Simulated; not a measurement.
# Gaps and decay in ZnSe/BeTe stacks, part 4 of 7

Wanted: band edges and complex bands along the stacking of ZnSe/BeTe. The crystals are ZnSe zinc blende(001) and BeTe zinc blende(001), on a common net of side 4.059 Å (+0.0 % and +1.4 % against typed lattice constants near PBE's). Layer spacings come from each crystal relaxed along the normal on that net, and the joins take bond lengths estimated from both crystals. The stacks are then relaxed. The first steps treat the bulk crystals alone.

PBE DFT, plane waves, PAW files (the session's first sound run).

So far, gap on path (eV): step 3 (the bulk crystal and its band edges, strain 0, crystal ZnSe zinc blende(001)) 1.14; step 5 (the bulk crystal and its band edges, strain 0.0141, crystal BeTe zinc …) 1.88; step 7 (band edges of the superlattice, atomic layers of each crystal 2×2, k-mesh 6×6×4) 1.54; step 10 (band edges of the superlattice, atomic layers of each crystal 4×4, k-mesh 6×6×2) 1.74.

## Step 11: Minibands and complex bands along the stacking, atomic layers of each crystal 4×4, k-mesh 6×6×2

This step: PBE DFT, plane waves, PAW files; complex bands by layer matching along the plane's normal.

The whole cell is now the period, so open channels are minibands and Im kz is the decay through the stack.

input.yaml reads:

```yaml
crystal:
  lattice:
    - [4.058792924, 0.0, 0.0]
    - [0.0, 4.058792924, 0.0]
    - [0.0, 0.0, 11.2499254452]
  atoms:
    - { symbol: Se, position: [0.5, 0.0, 0.0068768917] }
    - { symbol: Zn, position: [0.5, 0.5, 0.1346823672] }
    - { symbol: Se, position: [0.0, 0.5, 0.2610762484] }
    - { symbol: Zn, position: [0.0, 0.0, 0.3874993784] }
    - { symbol: Te, position: [0.5, 0.0, 0.5348502938] }
    - { symbol: Be, position: [0.5, 0.5, 0.6568504856] }
    - { symbol: Te, position: [0.0, 0.5, 0.7805992811] }
    - { symbol: Be, position: [0.0, 0.0, 0.9042517074] }
kpoints:
  mp_grid: { grid: [6, 6, 2] }
scf:
  occupations: { method: fixed }
  max_iter: 120
hamiltonian:
  xc: pbe
output:
  eigenvalues: true
  transmission:
    leads: [[0, 0]]
    kpoints: [[0.0, 0.0], [0.5, 0.0]]
    e_range: [-1.5, 3.24]
    de: 0.07
```

The run is started by

```
> dft run input.yaml --threads 8 --pin off --max-ram 20480MiB --backend cpu --events-out ev --progress --plain --runs-dir out
```

Numbers of over 12 decimals in the logs are rounded to 6 here.

The log of the run:

```text
[...]
Crystal: 8 atoms, lattice volume = 185.329 Å³
Basis set: ecut = 420 eV, 3613 PW (Γ)
Bands: 56, of which v1, the nominal top of the filled ones, is band 46 counted from 1 (45 counted from 0)
Symmetry: 4 space group operations
[...]
k-points: 32 of 72
[...]
SCF iter   1: F=—  HF=-31725.917037 eV  |F-HF|=—  |Δ(HF+E_count)|=         —  Δρ=8.94e-4  dr2=9.85e-3  ethr=1.77e-3  ⟨swp⟩=5.7  Hψ=6556  notcnv=0  defer=236
[...]
SCF iter   8: F=-31725.914660 eV  HF=-31725.914660 eV  |F-HF|=3.69e-8  |Δ(HF+E_count)|=   2.60e-7  Δρ=3.25e-6  dr2=2.80e-8  ethr=1.09e-10  ⟨swp⟩=12.2  Hψ=8802  notcnv=0
SCF 1 converged in 8 iterations: F = -31725.914660 eV  dr2 = 2.80e-8
[...]
transmission: 14 of 28 steps passed
transmission: 28 of 28 steps passed
SCF converged after 8 iterations
Free energy (F): -31725.914660 eV
[...]
Internal energy: -31725.914660 eV  (E = F + TS)
E sigma→0 (E₀):  -31725.914660 eV
Fermi energy:    6.989592 eV
[...]
--- Band table (eV; the first three rows and the last of 32) ---
  k-point 0: bands = [... 42 lower, 5.2779, 6.7176, 6.7554, 6.9896, 8.7341, 9.0155, 9.6389, 9.8161, ... 6 higher]
  k-point 1: bands = [... 42 lower, 5.7598, 5.9621, 6.4447, 6.8098, 9.0566, 9.3818, 9.5263, 10.0684, ... 6 higher]
  k-point 2: bands = [... 42 lower, 5.3810, 5.4835, 6.2760, 6.9313, 9.4006, 9.4933, 10.2225, 10.4853, ... 6 higher]
  k-point 31: bands = [... 42 lower, 4.2276, 4.2659, 4.2755, 4.4013, 10.0663, 10.0801, 10.2079, 10.4429, ... 6 higher]
--- Transmission ---
  basis      : 145 plane waves across, 14 finite elements along
  points     : 2, as listed
[...]
channels       : 0.000000e0 a spin
[...]
slowest decay  : 0.1399 /Å at (0.0000, 0.0000)
```

The job ended after 19 s (8 threads of Arm Neoverse N1, shared host; peak memory 1.1 GiB).

Numbers from this step:

- decay constant at the filling level, zone centre: 0.1399 Å⁻¹
- decay constant at the filling level, slowest listed point: 0.1399 Å⁻¹

Lower lead, k parallel (0, 0); values up to 1.5 1/Å, a degenerate pair printed once or twice; energies at which all values exceed this have no row. The Im kz of the slowest decaying states by energy, zero at the highest filled level on the SCF mesh:

```csv
energy (eV),decay 1 (Å⁻¹),decay 2 (Å⁻¹),decay 3 (Å⁻¹),decay 4 (Å⁻¹)
-1.5000,0.0332,0.871,1.17,-
-1.2200,0.0311,0.838,1.12,1.49
-1.0100,0.0283,0.131,0.814,1.08
-0.7300,0.0769,0.164,0.782,1.02
-0.5200,0.160,0.758,0.983,1.45
-0.2400,0.0354,0.0886,0.726,0.926
-0.0300,0.0917,0.163,0.701,0.881
0.2500,0.123,0.196,0.235,0.669
0.5300,0.138,0.259,0.279,0.636
0.7400,0.141,0.289,0.302,0.613
1.0200,0.136,0.316,0.325,0.593
1.2300,0.125,0.330,0.336,0.545
1.5100,0.0931,0.342,0.346,0.470
1.7200,0.0324,0.346,0.350,0.401
2.0000,0.129,0.348,0.349,0.351
2.2800,0.154,0.285,0.345,0.347
2.4900,0.0615,0.210,0.339,0.341
2.7700,0.0655,0.118,0.328,0.329
2.9800,0.0833,0.148,0.315,0.316
```

Lower lead, k parallel (0, 0). The Re kz of states that move upwards by energy, zero at the highest filled level on the SCF mesh:

| energy (eV) | channel 1 (Å⁻¹) | channel 2 (Å⁻¹) |
| --- | --- | --- |
| -1.50 | 0.0737 | 0.0935 |
| -1.29 | 0.144 | 0.200 |
| -1.08 | -0.220 | 0.227 |
| -0.80 | -0.166 | - |
| -0.59 | -0.122 | - |
| -0.38 | -0.153 | -0.0674 |
| -0.17 | -0.240 | - |
| -0.03 | -0.0791 | - |
| 0.04 | - | - |
| 0.32 | - | - |
| 0.53 | - | - |
| 0.74 | - | - |
| 0.95 | - | - |
| 1.16 | - | - |
| 1.37 | - | - |
| 1.65 | - | - |
| 1.86 | 0.0749 | - |
| 2.07 | 0.122 | - |
| 2.28 | 0.194 | - |
| 2.49 | - | - |
| 2.77 | - | - |
| 2.98 | 0.216 | - |
| 3.19 | 0.0433 | - |

Lower lead, k parallel (0.5, 0); values up to 1.5 1/Å, a degenerate pair printed once or twice; energies at which all values exceed this have no row. Table of Im kz of the slowest decaying states by energy, zero at the highest filled level on the SCF mesh:

| energy (eV) | decay 1 (Å⁻¹) | decay 2 (Å⁻¹) | decay 3 (Å⁻¹) | decay 4 (Å⁻¹) |
| --- | --- | --- | --- | --- |
| -1.50 | 0.285 | 0.443 | 1.21 | 1.22 |
| -1.29 | 0.210 | 0.385 | 1.18 | 1.19 |
| -1.15 | 0.393 | 0.418 | 1.16 | 1.17 |
| -0.94 | 0.0993 | 0.115 | 0.548 | 0.554 |
| -0.73 | 0.148 | 0.159 | 0.609 | 0.616 |
| -0.59 | 0.170 | 0.180 | 0.634 | 0.642 |
| -0.38 | 0.195 | 0.204 | 0.660 | 0.668 |
| -0.17 | 0.213 | 0.221 | 0.677 | 0.684 |
| -0.03 | 0.221 | 0.229 | 0.685 | 0.692 |
| 0.18 | 0.231 | 0.238 | 0.692 | 0.699 |
| 0.39 | 0.237 | 0.244 | 0.695 | 0.702 |
| 0.53 | 0.239 | 0.245 | 0.695 | 0.702 |
| 0.74 | 0.239 | 0.244 | 0.694 | 0.700 |
| 0.95 | 0.236 | 0.240 | 0.690 | 0.696 |
| 1.16 | 0.229 | 0.231 | 0.683 | 0.690 |
| 1.30 | 0.222 | 0.223 | 0.678 | 0.685 |
| 1.51 | 0.207 | 0.208 | 0.669 | 0.676 |
| 1.72 | 0.183 | 0.188 | 0.658 | 0.665 |
| 1.86 | 0.161 | 0.170 | 0.650 | 0.657 |
| 2.07 | 0.109 | 0.133 | 0.636 | 0.643 |
| 2.28 | 0.0621 | 0.621 | 0.628 | 0.675 |
| 2.42 | 0.610 | 0.618 | 0.651 | 0.669 |
| 2.63 | 0.0152 | 0.592 | 0.600 | 0.614 |
| 2.84 | 0.0256 | 0.0985 | 0.572 | 0.573 |
| 2.98 | 0.0754 | 0.114 | 0.543 | 0.558 |
| 3.19 | 0.0957 | 0.115 | 0.494 | 0.510 |

At the listed wavevectors the last open channel is at -0.03 eV and the next at +1.79 eV on the grid. At +0.88 eV, the grid energy nearest the filling level (the middle of the gap on the SCF mesh), the slowest state at the listed wavevectors decays with κ = 0.140 Å⁻¹, its amplitude falling by e over 7.1 Å.

## Step 12: Relaxing the interfaces, stack ZnSe 6 / BeTe 6, atomic layers of each crystal 6×6

This step: PBE DFT, plane waves, PAW files.

System of this step: ZnSe (6) / BeTe (6). The cell holds 12 atoms: 3 Se, 3 Zn, 3 Te and 3 Be. Its edges and angles: a = 4.059 Å, b = 4.059 Å, c = 16.913 Å, α = 90.0°, β = 90.0°, γ = 90.0°. Regions: 0: ZnSe, 6 atoms (3 Se and 3 Zn); 1: BeTe, 6 atoms (3 Te and 3 Be). The structure's axis is c.

The stack is relaxed at a fixed cell, since the spacings at the joins were only estimated. The total length stays as laid.

input.yaml reads:

```yaml
crystal:
  lattice:
    - [4.058792924, 0.0, 0.0]
    - [0.0, 4.058792924, 0.0]
    - [0.0, 0.0, 16.9134382592]
  atoms:
    - { symbol: Se, position: [0.5, 0.0, 0.0] }
    - { symbol: Zn, position: [0.5, 0.5, 0.0845928773] }
    - { symbol: Se, position: [0.0, 0.5, 0.1691857546] }
    - { symbol: Zn, position: [0.0, 0.0, 0.2537786318] }
    - { symbol: Se, position: [0.5, 0.0, 0.3383715091] }
    - { symbol: Zn, position: [0.5, 0.5, 0.4229643864] }
    - { symbol: Te, position: [0.0, 0.5, 0.5277676802] }
    - { symbol: Be, position: [0.0, 0.0, 0.6106012223] }
    - { symbol: Te, position: [0.5, 0.0, 0.6934347644] }
    - { symbol: Be, position: [0.5, 0.5, 0.7762683065] }
    - { symbol: Te, position: [0.0, 0.5, 0.8591018486] }
    - { symbol: Be, position: [0.0, 0.0, 0.9419353907] }
kpoints:
  mp_grid: { grid: [6, 6, 2] }
scf:
  occupations: { method: fixed }
  max_iter: 120
hamiltonian:
  xc: pbe
output:
  eigenvalues: false
  forces: true
relax:
  f_tol: 0.02
  max_steps: 40
```

The log of the run:

```text
[...]
Crystal: 12 atoms, lattice volume = 278.629 Å³
Basis set: ecut = 420 eV, 5497 PW (Γ), exchange–correlation on 60×60×240 points (8 copies of the dense FFT grid, shifted against one another)
Bands: 83, of which v1, the nominal top of the filled ones, is band 69 counted from 1 (68 counted from 0)
Symmetry: 4 space group operations
[...]
k-points: 32 of 72
[...]
- { symbol: Se, position: [0.0, 0.5, 0.173970] }
    - { symbol: Zn, position: [0.0, 0.0, 0.258187] }
    - { symbol: Se, position: [0.5, 0.0, 0.342541] }
    - { symbol: Zn, position: [0.5, 0.5, 0.426772] }
    - { symbol: Te, position: [0.0, 0.5, 0.525076] }
    - { symbol: Be, position: [0.0, 0.0, 0.606343] }
    - { symbol: Te, position: [0.5, 0.0, 0.689056] }
    - { symbol: Be, position: [0.5, 0.5, 0.771571] }
    - { symbol: Te, position: [0.0, 0.5, 0.853760] }
    - { symbol: Be, position: [0.0, 0.0, 0.936194] }
[...]
[key lines of the parts left out:]
SCF converged after 6 iterations
Free energy (F): -47588.891528 eV
Fermi energy:    6.976704 eV
```

It took 46 s on 8 threads; peak memory 1.5 GiB; 6 min of CPU time.

Step by step:

```
step  energy less that of the first step (eV)  largest force component (eV/Å)
   1                                   0.0000                          0.6873
   2                                  -0.0565                          0.4246
   3                                  -0.1026                          0.0780
   4                                  -0.1037                          0.0075
```

The run keeps the 4 symmetry operations that it works with, so distortions that break them were not tested.

The atoms that moved most (Å):

```
atom     dx     dy      dz  length
Be12  0.000  0.000  -0.097   0.097
Te11  0.000  0.000  -0.090   0.090
 Zn2  0.000  0.000   0.089   0.089
 Se3  0.000  0.000   0.081   0.081
Be10  0.000  0.000  -0.079   0.079
 Se1  0.000  0.000   0.079   0.079
 Zn4  0.000  0.000   0.075   0.075
 Te9  0.000  0.000  -0.074   0.074
```

Final coordinates:

```cif
data_structure
_symmetry_space_group_name_H-M 'P 1'
_symmetry_Int_Tables_number 1
_cell_length_a 4.0588
_cell_length_b 4.0588
_cell_length_c 16.9134
_cell_angle_alpha 90.000
_cell_angle_beta 90.000
_cell_angle_gamma 90.000
_cell_volume 278.63
loop_
_atom_site_label
_atom_site_type_symbol
_atom_site_fract_x
_atom_site_fract_y
_atom_site_fract_z
_atom_site_occupancy
Se1 Se 0.50000 0.00000 0.00469 1
Zn2 Zn 0.50000 0.50000 0.08984 1
Se3 Se 0.00000 0.50000 0.17397 1
Zn4 Zn 0.00000 0.00000 0.25819 1
Se5 Se 0.50000 0.00000 0.34254 1
Zn6 Zn 0.50000 0.50000 0.42677 1
Te7 Te 0.00000 0.50000 0.52508 1
Be8 Be 0.00000 0.00000 0.60634 1
Te9 Te 0.50000 0.00000 0.68906 1
Be10 Be 0.50000 0.50000 0.77157 1
Te11 Te 0.00000 0.50000 0.85376 1
Be12 Be 0.00000 0.00000 0.93619 1
```

The largest force component on a free atom ends at 0.0075 eV/Å.

## Step 13: Band edges of the superlattice, atomic layers of each crystal 6×6, k-mesh 6×6×2

Another period, with its own band edges.

input.yaml reads:

```yaml
crystal:
  lattice:
    - [4.058792924, 0.0, 0.0]
    - [0.0, 4.058792924, 0.0]
    - [0.0, 0.0, 16.9134382592]
  atoms:
    - { symbol: Se, position: [0.5, 0.0, 0.0046899029] }
    - { symbol: Zn, position: [0.5, 0.5, 0.0898417608] }
    - { symbol: Se, position: [0.0, 0.5, 0.1739699817] }
    - { symbol: Zn, position: [0.0, 0.0, 0.2581871534] }
    - { symbol: Se, position: [0.5, 0.0, 0.3425414434] }
    - { symbol: Zn, position: [0.5, 0.5, 0.4267717161] }
    - { symbol: Te, position: [0.0, 0.5, 0.525075684] }
    - { symbol: Be, position: [0.0, 0.0, 0.6063434356] }
    - { symbol: Te, position: [0.5, 0.0, 0.6890563468] }
    - { symbol: Be, position: [0.5, 0.5, 0.7715705484] }
    - { symbol: Te, position: [0.0, 0.5, 0.8537603643] }
    - { symbol: Be, position: [0.0, 0.0, 0.9361940344] }
kpoints:
  mp_grid: { grid: [6, 6, 2] }
  band_path: { path: [VBM, CBM], npoints: 24 }
scf:
  occupations: { method: fixed }
  max_iter: 120
hamiltonian:
  xc: pbe
output:
  eigenvalues: true
  write_potential: true
  write_density: true
  volumetric_format: npy
```

The log of the run:

```text
[...]
Crystal: 12 atoms, lattice volume = 278.629 Å³
Basis set: ecut = 420 eV, 5497 PW (Γ)
Bands: 83, of which v1, the nominal top of the filled ones, is band 69 counted from 1 (68 counted from 0)
Symmetry: 4 space group operations
[...]
k-points: 32 of 72
[...]
--- Band table (eV; the first three rows and the last of 32) ---
  k-point 0: bands = [... 65 lower, 5.8861, 6.7023, 6.7446, 6.9767, 8.5464, 8.9759, 9.3055, 9.6599, ... 10 higher]
  k-point 1: bands = [... 65 lower, 6.1379, 6.2408, 6.6401, 6.9294, 8.8091, 9.0016, 9.3052, 9.6790, ... 10 higher]
  k-point 2: bands = [... 65 lower, 6.0136, 6.0842, 6.3440, 6.9198, 9.1859, 9.3673, 9.7521, 9.9527, ... 10 higher]
  k-point 31: bands = [... 65 lower, 4.2780, 4.3027, 4.3970, 4.4535, 9.6152, 9.6221, 9.7957, 9.8603, ... 10 higher]
[key lines of the parts left out:]
SCF converged after 8 iterations
Free energy (F): -47588.891673 eV
Fermi energy:    6.976737 eV
```

It took 1.8 min on 8 threads; peak memory 1.9 GiB; 14 min of CPU time.

The searched edges give 1.57 eV, as on the mesh.

## Step 14: Minibands and complex bands along the stacking, atomic layers of each crystal 6×6, k-mesh 6×6×2

This step: PBE DFT, plane waves, PAW files; complex bands by layer matching along the plane's normal.

The whole cell is now the period, so open channels are minibands and Im kz is the decay through the stack.

Changes to input.yaml since step 13:

```diff
@@ -20,3 +20,2 @@
   mp_grid: { grid: [6, 6, 2] }
-  band_path: { path: [VBM, CBM], npoints: 24 }
 scf:
@@ -28,4 +27,6 @@
   eigenvalues: true
-  write_potential: true
-  write_density: true
-  volumetric_format: npy
+  transmission:
+    leads: [[0, 0]]
+    kpoints: [[0.0, 0.0], [0.5, 0.0]]
+    e_range: [-1.5, 3.07]
+    de: 0.07
```

The log of the run:

```text
[...]
Crystal: 12 atoms, lattice volume = 278.629 Å³
Basis set: ecut = 420 eV, 5497 PW (Γ)
Bands: 83, of which v1, the nominal top of the filled ones, is band 69 counted from 1 (68 counted from 0)
Symmetry: 4 space group operations
[...]
k-points: 32 of 72
[...]
k-point 2: bands = [... 65 lower, 6.0136, 6.0842, 6.3440, 6.9198, 9.1859, 9.3673, 9.7521, 9.9527, ... 10 higher]
  k-point 31: bands = [... 65 lower, 4.2780, 4.3027, 4.3970, 4.4535, 9.6152, 9.6221, 9.7957, 9.8603, ... 10 higher]
--- Transmission ---
  basis      : 145 plane waves across, 21 finite elements along
  points     : 2, as listed
[...]
channels       : 0.000000e0 a spin
[...]
slowest decay  : 0.1346 /Å at (0.0000, 0.0000)
[key lines of the parts left out:]
SCF converged after 8 iterations
Free energy (F): -47588.891673 eV
Fermi energy:    6.976737 eV
```

Wall time 33 s (8 threads); peak memory 1.5 GiB; 4.2 min of CPU time.

At the listed wavevectors the last open channel is at -0.03 eV and the next at +1.58 eV on the grid. At +0.81 eV, the grid energy nearest the filling level (the middle of the gap on the SCF mesh), the slowest state at the listed wavevectors decays with κ = 0.135 Å⁻¹, its amplitude falling by e over 7.4 Å.

## Step 15: Relaxing the interfaces, stack ZnSe 8 / BeTe 8, atomic layers of each crystal 8×8

This step: PBE DFT, plane waves, PAW files.

System of this step: ZnSe (8) / BeTe (8). The cell holds 16 atoms: 4 Se, 4 Zn, 4 Te and 4 Be. Its edges and angles: a = 4.059 Å, b = 4.059 Å, c = 22.577 Å, α = 90.0°, β = 90.0°, γ = 90.0°. Regions: 0: ZnSe, 8 atoms (4 Se and 4 Zn); 1: BeTe, 8 atoms (4 Te and 4 Be). The structure's axis is c.

The stack is relaxed at a fixed cell, since the spacings at the joins were only estimated. The total length stays as laid.

input.yaml reads:

```yaml
crystal:
  lattice:
    - [4.058792924, 0.0, 0.0]
    - [0.0, 4.058792924, 0.0]
    - [0.0, 0.0, 22.5769510731]
  atoms:
    - { symbol: Se, position: [0.5, 0.0, 0.0] }
    - { symbol: Zn, position: [0.5, 0.5, 0.0633724369] }
    - { symbol: Se, position: [0.0, 0.5, 0.1267448738] }
    - { symbol: Zn, position: [0.0, 0.0, 0.1901173107] }
    - { symbol: Se, position: [0.5, 0.0, 0.2534897475] }
    - { symbol: Zn, position: [0.5, 0.5, 0.3168621844] }
    - { symbol: Se, position: [0.0, 0.5, 0.3802346213] }
    - { symbol: Zn, position: [0.0, 0.0, 0.4436070582] }
    - { symbol: Te, position: [0.5, 0.0, 0.5221200529] }
    - { symbol: Be, position: [0.5, 0.5, 0.5841744904] }
    - { symbol: Te, position: [0.0, 0.5, 0.646228928] }
    - { symbol: Be, position: [0.0, 0.0, 0.7082833655] }
    - { symbol: Te, position: [0.5, 0.0, 0.770337803] }
    - { symbol: Be, position: [0.5, 0.5, 0.8323922405] }
    - { symbol: Te, position: [0.0, 0.5, 0.8944466781] }
    - { symbol: Be, position: [0.0, 0.0, 0.9565011156] }
kpoints:
  mp_grid: { grid: [6, 6, 2] }
scf:
  occupations: { method: fixed }
  max_iter: 120
hamiltonian:
  xc: pbe
output:
  eigenvalues: false
  forces: true
relax:
  f_tol: 0.02
  max_steps: 40
```

The log of the run:

```text
[...]
Crystal: 16 atoms, lattice volume = 371.928 Å³
Basis set: ecut = 420 eV, 7267 PW (Γ), exchange–correlation on 60×60×320 points (8 copies of the dense FFT grid, shifted against one another)
Bands: 111, of which v1, the nominal top of the filled ones, is band 92 counted from 1 (91 counted from 0)
Symmetry: 4 space group operations
[...]
k-points: 32 of 72
[...]
- { symbol: Se, position: [0.0, 0.5, 0.383248] }
    - { symbol: Zn, position: [0.0, 0.0, 0.446417] }
    - { symbol: Te, position: [0.5, 0.0, 0.520146] }
    - { symbol: Be, position: [0.5, 0.5, 0.581104] }
    - { symbol: Te, position: [0.0, 0.5, 0.643155] }
    - { symbol: Be, position: [0.0, 0.0, 0.704997] }
    - { symbol: Te, position: [0.5, 0.0, 0.766798] }
    - { symbol: Be, position: [0.5, 0.5, 0.828668] }
    - { symbol: Te, position: [0.0, 0.5, 0.890323] }
    - { symbol: Be, position: [0.0, 0.0, 0.952148] }
[...]
[key lines of the parts left out:]
SCF converged after 6 iterations
Free energy (F): -63451.866573 eV
Fermi energy:    6.972969 eV
```

It took 91 s on 8 threads; peak memory 2.3 GiB; 12 min of CPU time.

The steps of the relaxation:

| step | energy less that of the first step (eV) | largest force component (eV/Å) |
| --- | --- | --- |
| 1 | 0.0000 | 0.6861 |
| 2 | -0.0624 | 0.4373 |
| 3 | -0.1031 | 0.0737 |
| 4 | -0.1040 | 0.0074 |

The run keeps the 4 symmetry operations that it works with, so distortions that break them were not tested.

The atoms that moved most (Å):

| atom | dx | dy | dz | length |
| --- | --- | --- | --- | --- |
| Be16 | 0.000 | 0.000 | -0.098 | 0.098 |
| Te15 | 0.000 | 0.000 | -0.093 | 0.093 |
| Zn2 | 0.000 | 0.000 | 0.091 | 0.091 |
| Se3 | 0.000 | 0.000 | 0.085 | 0.085 |
| Be14 | 0.000 | 0.000 | -0.084 | 0.084 |
| Zn4 | 0.000 | 0.000 | 0.081 | 0.081 |
| Se1 | 0.000 | 0.000 | 0.080 | 0.080 |
| Te13 | 0.000 | 0.000 | -0.080 | 0.080 |

The largest force component on a free atom ends at 0.0074 eV/Å.

(Continued in part 5 of 7.)

[Logs are printed without paths, hosts, clocks, repeated set-up lines and the standing remarks that a program may print on its own settings, such as how far it seeks lower states.]

[Hosts, paths, dates, database ids (printed as entryN), source tags and the programs' standing remarks are cut or masked in the printed files.]
